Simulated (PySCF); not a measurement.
Gas-phase reaction: Sn(OH)₂ + SnO₂ → 2 SnO + H₂O₂

Computed with PySCF (xtb for GFN2) and rigid-rotor harmonic-oscillator thermochemistry at 1 bar. † marks an energy on the PBE0/def2-TZVP geometry and frequencies; other levels use their own. MP2 and CCSD(T) freeze the core. All species are closed-shell singlets. Sn: scalar-relativistic def2 core potential, no spin-orbit coupling. Sn(OH)₂, SnO₂: computed as isolated molecules; such fragments, hydroxides, amides, oligomers or adducts are transient or little studied in the gas. MP2 isn't extrapolated to the basis-set limit. CCSD(T) isn't extrapolated to the basis-set limit. Warning, large T1 diagnostic: SnO, SnO₂ (CCSD(T)/def2-TZVPP†). Warning, point group unlike the PBE0 one: H₂O₂ (GFN2-xTB).

| level | ΔH°(298 K), kJ |
|---|---|
| CCSD(T)/def2-TZVPP† | 257 |
| GFN2-xTB | 185 |
| M06-2X/def2-TZVP† | (withheld) |
| MP2/def2-TZVPP† | (withheld) |
| PBE/def2-TZVP† | 261 |
| LDA/def2-TZVP† | (withheld) |

Task: Some entries are withheld; supply them.

Result: 
- M06-2X/def2-TZVP†, ΔH°(298 K), kJ: 311
- MP2/def2-TZVPP†, ΔH°(298 K), kJ: 264
- LDA/def2-TZVP†, ΔH°(298 K), kJ: 289
